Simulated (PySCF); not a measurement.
Gas-phase reaction: 3 InCl + 6 F ⇌ InCl₃ + 2 InF₃

Method: PySCF energies plus ideal-gas RRHO corrections (1 bar). † marks an energy on the PBE0/def2-TZVP geometry and frequencies; other levels use their own. CCSD(T) freezes the core. Open shells (unrestricted): F (multiplicity 2); the rest are closed-shell singlets. Spin-orbit splitting is ignored; it lowers the true energy and changes the entropy of F. In: scalar-relativistic def2 core potential, no spin-orbit coupling. CCSD(T) isn't extrapolated to the basis-set limit.

M06-2X/def2-TZVP† gives ΔH°(298 K) = -2090 kJ.

Q: What do CCSD(T)/def2-TZVPP†, PBE0/def2-TZVP, HF/def2-TZVP† give?

A: CCSD(T)/def2-TZVPP†: -2010 kJ; PBE0/def2-TZVP: -1996 kJ; HF/def2-TZVP†: -1276 kJ. For scale, ΔH°(298 K) is -2090 kJ at this level, -2075 kJ at ωB97M-V/def2-TZVP†, and runs from -2544 to -1276 kJ over the 18 levels computed.
